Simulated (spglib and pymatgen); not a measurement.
Space group P4/nmm, origin choice 1 (No. 129); a = 4.326 Å, b = 4.326 Å, c = 7.114 Å, α = 90.00°, β = 90.00°, γ = 90.00°

```
atom  site  symmetry       x       y       z
----  ----  --------  ------  ------  ------
La      2c       4mm  0.0000  0.5000  0.3301
Mn      2a      -4m2  0.0000  0.0000  0.0000
Si      2c       4mm  0.5000  0.0000  0.1976
```

In a 2×2×2 supercell of the conventional cell, repeated periodically, the Mn atom at (0.0000, 0.0000, 0.0000) of the first cell is replaced by Sc; no atom relaxes.

**Question.** Give the symmetry of the changed crystal and its independent sites.

**Answer.** Tetragonal, point group -42m (order 8, from 16), Pearson symbol tP48. Geometry alone; nothing is said of energy. Sites in one of the equivalent settings:

Space group P-4m2 (No. 115); a = 8.6514 Å, b = 8.6514 Å, c = 14.2276 Å, α = 90.00°, β = 90.00°, γ = 90.00°

```
atom  site  symmetry       x       y       z
----  ----  --------  ------  ------  ------
La      4j       .m.  0.0000  0.2500  0.1651
La      4j       .m.  0.2500  0.0000  0.3349
La      4k       .m.  0.5000  0.2500  0.1651
La      4k       .m.  0.2500  0.5000  0.3349
Sc      1a      -4m2  0.0000  0.0000  0.0000
Mn      1d      -4m2  0.0000  0.0000  0.5000
Mn      2g      2mm.  0.0000  0.5000  0.0000
Mn      2g      2mm.  0.0000  0.5000  0.5000
Mn      1b      -4m2  0.5000  0.5000  0.0000
Mn      1c      -4m2  0.5000  0.5000  0.5000
Mn      4h       ..2  0.2500  0.2500  0.0000
Mn      4i       ..2  0.2500  0.2500  0.5000
Si      4j       .m.  0.0000  0.2500  0.4012
Si      4j       .m.  0.2500  0.0000  0.0988
Si      4k       .m.  0.5000  0.2500  0.4012
Si      4k       .m.  0.2500  0.5000  0.0988
```

Coordinates from mp-19737 of the Materials Project (computed, not measured). (spglib and pymatgen; tolerance 0.01 Å.)
